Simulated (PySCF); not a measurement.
Gas-phase reaction: 2 BCl + 2 Cl + H₂ → 2 BHCl₂

Computed with PySCF and rigid-rotor harmonic-oscillator thermochemistry at 1 bar. † marks an energy on the PBE0/def2-TZVP geometry and frequencies; other levels use their own. Open shells (unrestricted): Cl (multiplicity 2); the rest are closed-shell singlets. Spin-orbit splitting is ignored; it lowers the true energy and changes the entropy of Cl. B3LYP is the form with VWN-RPA correlation.

```
level              ΔH°(298 K), kJ
-----------------  --------------
B3LYP/def2-TZVP†            -1100
HF/def2-TZVP†                -937
M06-2X/def2-TZVP†      (withheld)
PBE/def2-SVP           (withheld)
PBE0/def2-SVP†              -1192
```

Q: Some entries are withheld; supply them.

A: 
- M06-2X/def2-TZVP†, ΔH°(298 K), kJ: -1135
- PBE/def2-SVP, ΔH°(298 K), kJ: -1192
